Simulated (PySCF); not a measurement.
Gas-phase reaction: 3 InH₂Cl = InCl₃ + 2 InH₃

Computed with PySCF and rigid-rotor harmonic-oscillator thermochemistry at 1 bar. † marks an energy on the PBE0/def2-TZVP geometry and frequencies. MP2 freezes the core. All species are closed-shell singlets. In: scalar-relativistic def2 core potential, no spin-orbit coupling. InH₂Cl, InH₃: computed as isolated molecules; such fragments, hydroxides, amides, oligomers or adducts are transient or little studied in the gas. MP2 isn't extrapolated to the basis-set limit; its ΔH°(298 K) is 36.0 kJ in def2-SVP and 50.7 kJ in def2-TZVPP. The harmonic model lacks anharmonicity and excited electronic states, which grow with temperature; levels with a mode under 35 cm⁻¹ are left out. Soft modes under 120 cm⁻¹ make the harmonic entropy rough for InCl₃.

ΔH° and ΔS° at 298 K: HF/def2-TZVP† 50 kJ, -29 J/K; M06-2X/def2-TZVP† 58 kJ, -29 J/K; MP2/def2-SVP† 36 kJ, -29 J/K; MP2/def2-TZVPP† 51 kJ, -29 J/K; PBE/def2-TZVP† 57 kJ, -29 J/K; PBE0/def2-SVP† 53 kJ, -29 J/K.

Task: With the heat capacities included, give log10 K (1 bar) at 600, 800, 1200, 1800, 2500 K from HF/def2-TZVP†, M06-2X/def2-TZVP†, MP2/def2-SVP†, MP2/def2-TZVPP†, PBE/def2-TZVP†, PBE0/def2-SVP†.

Result: 
```
T (K)  HF/def2-TZVP†  M06-2X/def2-TZVP†  MP2/def2-SVP†  MP2/def2-TZVPP†  PBE/def2-TZVP†  PBE0/def2-SVP†
-----  -------------  -----------------  -------------  ---------------  --------------  --------------
600             -5.9               -6.6           -4.7             -5.9            -6.5            -6.2
800             -4.8               -5.3           -3.9             -4.8            -5.2            -5.0
1200            -3.7               -4.0           -3.1             -3.7            -4.0            -3.8
1800            -2.9               -3.2           -2.5             -2.9            -3.1            -3.0
2500            -2.5               -2.7           -2.2             -2.5            -2.7            -2.6
```
